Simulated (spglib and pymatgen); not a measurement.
# EuCu4Pd in P-6m2

Space group P-6m2 (No. 187); a = b = 5.155 Å, c = 4.123 Å, α = β = 90.00°, γ = 120.00°

```tsv
atom	site	symmetry	x	y	z
Eu	1e	-6m2	0.6667	0.3333	0.0000
Cu	1c	-6m2	0.3333	0.6667	0.0000
Cu	3k	mm2	0.1708	0.3416	0.5000
Pd	1a	-6m2	0.0000	0.0000	0.0000
```

All Cu atoms are moved by 0.15 Å along [010], the rest is kept.

Question: Which space group has the crystal after this change?

Answer: Monoclinic, point group m (order 2, from 12), Pearson symbol mP6. (No energy is implied.) Sites in one of the equivalent settings:

Space group Pm (No. 6); a = c = 5.155 Å, b = 4.123 Å, α = γ = 90.00°, β = 120.00°

```tsv
atom	site	symmetry	x	y	z
Eu	1a	m	0.6667	0.0000	0.3333
Cu	1a	m	0.3333	0.0000	0.6958
Cu	1b	m	0.6584	0.5000	0.8583
Cu	1b	m	0.1708	0.5000	0.3707
Cu	1b	m	0.1708	0.5000	0.8583
Pd	1a	m	0.0000	0.0000	0.0000
```

Coordinates from mp-1225153 of the Materials Project (computed, not measured). By spglib and pymatgen, symprec 0.01 Å.
